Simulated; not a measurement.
# BaNaLaWO6 (F-43m): how G0W0 depends on its starting point, part 2 of 2

Aim: G0W0 for BaNaLaWO6 (F-43m) on several starting functionals, at one mesh, band count and screening cutoff.

G0W0 on several functionals, plane waves, PAW. Known limits of the many-body steps: not at the basis limit; f levels unsure; no spin-orbit coupling.

So far. Step 2 (G0W0 on LDA): The gap on the mesh goes from 2.39 eV to 3.85 eV, a correction of +1.46 eV. Between the two edge states, bare exchange in place of the xc potential would open the gap by 10.28 eV, and correlation takes back 8.82 eV.

In doubt: masses and optical values from hybrid runs of this build are listed as unsure, which bears on the screening that GW takes from such a start.

## (3) G0W0 on PBE

One-shot GW remembers its start. Another functional's orbitals and levels show by how much.

This step: G0W0 on PBE, plane waves, PAW; PAW set soft_1.

File input.yaml:

```yaml
crystal:
  lattice:
    - [0.0, 4.32373871, 4.32373871]
    - [4.32373871, 0.0, 4.32373871]
    - [4.32373871, 4.32373871, 0.0]
  atoms:
    - { symbol: Na, position: [0.75, 0.75, 0.75] }
    - { symbol: Ba, position: [0.25, 0.25, 0.25] }
    - { symbol: La, position: [0.0, 0.0, 0.0] }
    - { symbol: W, position: [0.5, 0.5, 0.5] }
    - { symbol: O, position: [0.7244845028, 0.2755154972, 0.2755154972] }
    - { symbol: O, position: [0.2755154972, 0.7244845028, 0.7244845028] }
    - { symbol: O, position: [0.7244845028, 0.7244845028, 0.2755154972] }
    - { symbol: O, position: [0.2755154972, 0.2755154972, 0.7244845028] }
    - { symbol: O, position: [0.2755154972, 0.7244845028, 0.2755154972] }
    - { symbol: O, position: [0.7244845028, 0.2755154972, 0.7244845028] }
kpoints:
  mp_grid: { grid: [4, 4, 4] }
hamiltonian:
  xc: pbe
  pseudopotentials: { kind: paw, paw: { folder: soft_1 } }
scf:
  occupations: { method: fixed }
gw:
  n_empty_bands: 886
  ecut_chi: 180.0
  qp_bands: [v3, c3]
  qp_kpoints: band_edges
  screening: { model: contour_deformation }
```

Launch:

```bash
dft run input.yaml --threads 2 --pin off --max-ram 92160MiB --backend cuda --events-out ev --progress --plain --runs-dir out --devices 1 --max-vram 13GiB
```

Numbers of over 12 decimals in the logs are rounded to 6 here.

Output:

```text
GPUs: using 1 of 1 available (devices: 1).
[...]
GPU FFT provider: cuFFT
GPU libraries: cuBLAS 13.8.2, cuFFT 12.4.0, cuSOLVER 12.3.4
Crystal: 10 atoms, lattice volume = 161.662 Å³
Basis set: ecut = 420 eV, 3143 PW (Γ)
Bands: 50, of which v1, the nominal top of the filled ones, is band 40 counted from 1 (39 counted from 0)
Symmetry: 24 space group operations
[...]
k-points: 8 of 64 (time reversal used)
[...]
GPU buffer pool allocated for 91125 grid points (all kernels)
[...]
SCF iter   1: F=—  HF=-27497.359085 eV  |F-HF|=—  |Δ(HF+E_count)|=         —  Δρ=1.00e-1  dr2=5.02e1  ethr=3.10e-3  ⟨swp⟩=4.0  Hψ=1245  notcnv=0  defer=30
[...]
SCF iter  11: F=-27488.223744 eV  HF=-27488.223744 eV  |F-HF|=2.55e-8  |Δ(HF+E_count)|=   9.45e-8  Δρ=3.16e-6  dr2=2.10e-8  ethr=1.25e-10  ⟨swp⟩=13.9  Hψ=2033  notcnv=0
SCF 1 converged in 11 iterations: F = -27488.223744 eV  dr2 = 2.10e-8
[...]
NSCF: frozen V_eff on 8 k-points
[...]
G₀W₀ screening: q 1/8
[... further progress lines ...]
[...]
SCF converged after 11 iterations
Free energy (F): -27488.223744 eV
[...]
Internal energy: -27488.223744 eV  (E = F + TS)
E sigma→0 (E₀):  -27488.223744 eV
Fermi energy:    7.361232 eV
[...]
--- Band table (eV; the first three rows and the last of 8) ---
  k-point 0: bands = [... 36 lower, 6.7963, 7.3612, 7.3612, 7.3612, 10.0465, 10.0465, 10.0465, 11.3639, ... 6 higher]
  k-point 1: bands = [... 36 lower, 6.4751, 7.1976, 7.1976, 7.2403, 10.3493, 10.4384, 10.4384, 12.0216, ... 6 higher]
  k-point 2: bands = [... 36 lower, 6.5758, 7.0173, 7.0173, 7.0789, 10.7038, 10.8160, 10.8160, 12.4882, ... 6 higher]
  k-point 7: bands = [... 36 lower, 6.7051, 6.7615, 6.9927, 7.1357, 10.5801, 10.7318, 11.3392, 12.5703, ... 6 higher]
[...]
0    38      7.3612   -25.5171     4.4102   -20.4768  0.7172     6.7235     6.7312  root
     0    39      7.3612   -25.5171     4.4102   -20.4768  0.7172     6.7235     6.7312  root
     0    40      7.3612   -25.5171     4.4102   -20.4768  0.7172     6.7235     6.7312  root
     0    41     10.0465   -12.8147    -4.2637   -17.6789  0.7864    10.6513    10.6470  root
     0    42     10.0465   -12.8147    -4.2637   -17.6789  0.7864    10.6513    10.6470  root
     0    43     10.0465   -12.8147    -4.2637   -17.6789  0.7864    10.6513    10.6470  root
     1    38      7.1976   -25.1809     4.3806   -20.1500  0.7175     6.5390     6.5474  root
     1    39      7.1976   -25.1809     4.3806   -20.1500  0.7175     6.5390     6.5474  root
[...]
7    40      7.1357   -25.2054     4.3433   -20.1951  0.7200     6.4599     6.4688  root
     7    41     10.5801   -14.0150    -4.5331   -19.3221  0.7734    11.3625    11.3541  root
     7    42     10.7318   -14.9219    -4.5266   -20.2716  0.7660    11.5647    11.5548  root
     7    43     11.3392   -16.5252    -4.6480   -22.0118  0.7473    12.1901    12.1778  root
```

Wall time 83 s (1 × NVIDIA H100 80GB HBM3 (shared by 6 runs) with 2 threads of AMD EPYC 7R13 (Zen 3), shared host); peak memory 2.9 GiB; 2.4 min of CPU time.

This step gave:

* bands summed: 926
* RPA ε∞ on this mesh (eigenvalues): 4.374, 4.374, 4.374
* plane waves in the screening matrix: 893
* q-points in the mesh: 64
* G0W0 gap on the mesh: 3.744 eV
* k of the valence top: 0, 0, 0
* k of the conduction bottom: 0, -0.5, -0.5
* starting gap on the mesh: 2.524 eV
* Z at the valence top: 0.7172
* Z at the conduction bottom: 0.7905
* least direct G0W0 gap on the computed points: 3.771 eV

Against the run with 4×4×4 mesh, 886 empty bands, screening to 180 eV, PAW set soft_1 files on LDA, the gap moves by −0.11 eV, while the start moved by +0.13 eV.

## (4) G0W0 on HSE06

This step: G0W0 on HSE06, plane waves, PAW; PAW set soft_1.

input.yaml: that of step 3 with these lines changed.

```diff
@@ -19,3 +19,3 @@
 hamiltonian:
-  xc: pbe
+  xc: hse06
   pseudopotentials: { kind: paw, paw: { folder: soft_1 } }
```

Output:

```text
GPUs: using 1 of 1 available (devices: 1).
[...]
davidson cushion auto → on  (no smearing: the cushion is to keep the highest requested band from converging to the state above it; pin scf.eigensolver.cushion to override)
[...]
GPU FFT provider: cuFFT
GPU libraries: cuBLAS 13.8.2, cuFFT 12.4.0, cuSOLVER 12.3.4
Crystal: 10 atoms, lattice volume = 161.662 Å³
Basis set: ecut = 420 eV, 3143 PW (Γ)
[...]
1    38      6.1758   -25.2397     3.9330   -21.2520  0.7595     6.1211     6.1211  root
     1    39      6.1758   -25.2397     3.9330   -21.2520  0.7595     6.1211     6.1211  root
[...]
7    40      6.1031   -25.2619     3.8995   -21.2935  0.7614     6.0341     6.0342  root
     7    41     10.9441   -13.5097    -4.3066   -18.3398  0.8091    11.4702    11.4676  root
     7    42     11.0933   -14.3546    -4.3075   -19.2248  0.8034    11.6591    11.6561  root
     7    43     11.7513   -16.1321    -4.4611   -21.2025  0.7870    12.3647    12.3606  root
[key lines of the parts left out:]
Free energy (F): -27496.914252 eV
Fermi energy:    6.347911 eV
```

It took 2.9 min on 1 × NVIDIA H100 80GB HBM3 (shared by 6 runs) with 2 threads; peak memory 3.2 GiB; 4 min of CPU time.

Numbers from this step:

| Item | Value |
| --- | --- |
| bands summed | 926 |
| RPA ε∞ on this mesh (eigenvalues) | 3.494, 3.494, 3.494 |
| plane waves in the screening matrix | 893 |
| G0W0 gap on the mesh | 4.281 eV |
| k of the valence top | 0, 0, 0 |
| k of the conduction bottom | 0, -0.5, -0.5 |
| starting gap on the mesh | 3.825 eV |
| least direct G0W0 gap on the computed points | 4.309 eV |

Against the run with 4×4×4 mesh, 886 empty bands, screening to 180 eV, PAW set soft_1 files on PBE, the gap moves by +0.54 eV, while the start moved by +1.30 eV.

## (5) Side by side

All on the 4×4×4 mesh with 886 empty bands and screening to 180 eV. Times are wall times on 1 × NVIDIA H100 80GB HBM3 (shared by 6 runs) with 2 threads of AMD EPYC 7R13 (Zen 3), shared host, good to a factor of about two.

```
start  starting gap (eV)  shift (eV)  G0W0 gap (eV)  RPA ε∞ (harmonic mean)  Z (valence, conduction)     time
  LDA               2.39       +1.46           3.85                    4.52               0.72, 0.79     76 s
  PBE               2.52       +1.22           3.74                    4.37               0.72, 0.79     83 s
HSE06               3.83       +0.46           4.28                    3.49               0.76, 0.82  2.9 min
```

The parts of the quasiparticle energy at the two band edges (eV; QP = start + Σx + Σc − Vxc):

```
  run               edge  start      Σx     Σc     Vxc     Z     QP
  LDA        valence top   6.97  -25.43   4.33  -20.59  0.72   6.47
  LDA  conduction bottom   9.36  -12.33  -4.49  -17.77  0.79  10.31
  PBE        valence top   7.36  -25.52   4.41  -20.48  0.72   6.73
  PBE  conduction bottom   9.88  -12.44  -4.39  -17.43  0.79  10.48
HSE06        valence top   6.35  -25.55   3.96  -21.56  0.76   6.31
HSE06  conduction bottom  10.17  -12.06  -4.23  -16.72  0.82  10.60
```

For a hybrid start, Vxc holds its share of exact exchange.

## (6) Outcome

```
G0W0@LDA     : 3.85 eV (start 2.39 eV)
G0W0@PBE     : 3.74 eV (start 2.52 eV)
G0W0@HSE06   : 4.28 eV (start 3.83 eV)
known limits : not at the basis limit; f levels unsure; no spin-orbit coupling
```

What this shows: The starting gaps span 1.43 eV and the G0W0 gaps 0.54 eV. Between LDA and HSE06, 0.43 eV of the 1.43 eV survives, 30 %. The order is not kept throughout: PBE starts 0.13 eV above LDA and ends 0.11 eV below it, so orbitals matter beside the gap. HSE06 screens less than LDA (ε∞ 3.49 against 4.52). Of the 0.43 eV by which its G0W0 gap is higher, the correlation part gives +0.63 eV, and exchange with the one-particle terms, which follow the orbitals, −0.20 eV. The smallest correction, +0.46 eV, is on HSE06, the start nearest to reproducing itself. Bands and cutoff are finite, so the gap is not at the basis limit. The miss can reach some tenths of an eV and take either sign; the mesh is an error of its own. Empty 4f levels lie among the conduction bands. Their place in the start is unsure; it enters the screening, and the edge itself where they lie low. The many-body steps are scalar-relativistic: spin-orbit coupling is not in them.

[Paths, hosts, dates, memory and timing lines, banners, echoed tables and standing remarks are left out of the program output.]

[Logs are printed without paths, hosts, clocks, repeated set-up lines and the standing remarks that a program may print on its own settings, such as how far it seeks lower states.]

[Runs of the session that timed out or met a known fault of the program may be left out.]

[Cells called generated may have been cut or substituted from an entry of the Crystallography Open Database or the Materials Project.]

[Hosts, paths, dates, database ids (printed as entryN), source tags and the programs' standing remarks are cut or masked in the printed files.]
